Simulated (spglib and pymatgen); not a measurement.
NdAl7Au3 in R-3c

Space group R-3c, hexagonal axes (No. 167); a = 8.1058 Å, b = 8.1058 Å, c = 21.0726 Å, α = 90.00°, β = 90.00°, γ = 120.00°

| atom | site | symmetry | x | y | z |
|---|---|---|---|---|---|
| Nd | 6b | -3. | 0.0000 | 0.0000 | 0.0000 |
| Al | 36f | 1 | 0.1943 | 0.2044 | 0.1369 |
| Al | 6a | 32 | 0.0000 | 0.0000 | 0.2500 |
| Au | 18e | .2 | 0.3216 | 0.3216 | 0.2500 |

Problem. What layers does a cut along (001) meet, and what is the surface unit cell?

Solution. Surface mesh 8.106 Å × 8.106 Å, angle 120.0°, area 56.90 Å². The stacking repeats (up to a lateral shift) every 7.024 Å. Layers (atoms within 0.1 Å grouped), per mesh:

| layer | height (Å) | atoms | gap to next (Å) |
|---|---|---|---|
| 1 | 0.00 | Al Au3 | 1.13 |
| 2 | 1.13 | Al3 | 0.63 |
| 3 | 1.76 | Nd | 0.63 |
| 4 | 2.38 | Al3 | 1.13 |
| 5 | 3.51 | Al Au3 | 1.13 |
| 6 | 4.64 | Al3 | 0.63 |
| 7 | 5.27 | Nd | 0.63 |
| 8 | 5.90 | Al3 | 1.13 |

The structure is the DFT-relaxed one (GGA, GGA+U or r2SCAN) of Materials Project entry mp-16622. By spglib and pymatgen, symprec 0.01 Å.
